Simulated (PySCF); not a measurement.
Gas-phase reaction: GeF4 + Br2 = GeBr2 + 2 F2

Energies from PySCF, thermal terms from the rigid-rotor harmonic-oscillator model, ideal gas at 1 bar. † marks an energy on the PBE0/def2-TZVP geometry and frequencies; other levels use their own. 6-31G* has spherical d functions here. All species are closed-shell singlets. Br, Ge: all electrons, no relativistic terms.

HF/6-31G* gives ΔH°(298 K) = 1140 kJ.

Task: What do ωB97M-V/def2-TZVP†, ωB97X-V/def2-TZVP†, r2SCAN/def2-TZVP† give?

Result: ωB97M-V/def2-TZVP†: 1086 kJ; ωB97X-V/def2-TZVP†: 1102 kJ; r2SCAN/def2-TZVP†: 1086 kJ. For scale, ΔH°(298 K) is 1140 kJ at this level, 1086 kJ at ωB97M-V/def2-TZVP†, and runs from 768 to 1204 kJ over the 20 levels computed († marks an energy on the PBE0/def2-TZVP geometry).
